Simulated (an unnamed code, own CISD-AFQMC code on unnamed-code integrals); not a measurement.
CH2S, SMILES `C=S` (charge 0, multiplicity 1).

Z-matrix (Å, degrees):
```
C
H 1 1.0888
H 1 1.0888 2 115.50
S 1 1.6053 2 122.25 3 -179.95
```
Charge 0, spin multiplicity 1.

Frozen-core energies in cc-pVTZ from the unnamed code at a geometry from B3LYP-D3(BJ)/def2-TZVP; the HF reference has <S^2> = 0.00 (restricted, and unstable towards unrestricted orbitals) and the T1 diagnostic is 0.017.

```csv
level,energy (Ha)
HF,-436.55674
MP2,-436.89151
CCSD,-436.91650
```

**Question.** Estimate the energies of CCSD(T), CCSDT, phaseless AFQMC, CISD trial (own CISD-AFQMC code on the unnamed code integrals; ±0.39 mHa) and CCSDT(Q), and give each level's difference from CCSDT(Q).

**Answer.** 
```json
[
 {"level": "MP2", "energy (Ha)": "-436.89151", "difference from CCSDT(Q) (mHa)": "44.98"},
 {"level": "CCSD", "energy (Ha)": "-436.91650", "difference from CCSDT(Q) (mHa)": "20.00"},
 {"level": "CCSD(T)", "energy (Ha)": "-436.93464", "difference from CCSDT(Q) (mHa)": "1.85"},
 {"level": "CCSDT", "energy (Ha)": "-436.93525", "difference from CCSDT(Q) (mHa)": "1.24"},
 {"level": "phaseless AFQMC, CISD trial (own CISD-AFQMC code on the unnamed code integrals; ±0.39 mHa)", "energy (Ha)": "-436.93615", "difference from CCSDT(Q) (mHa)": "0.35"},
 {"level": "CCSDT(Q)", "energy (Ha)": "-436.93649", "difference from CCSDT(Q) (mHa)": "0.00"}
]
```
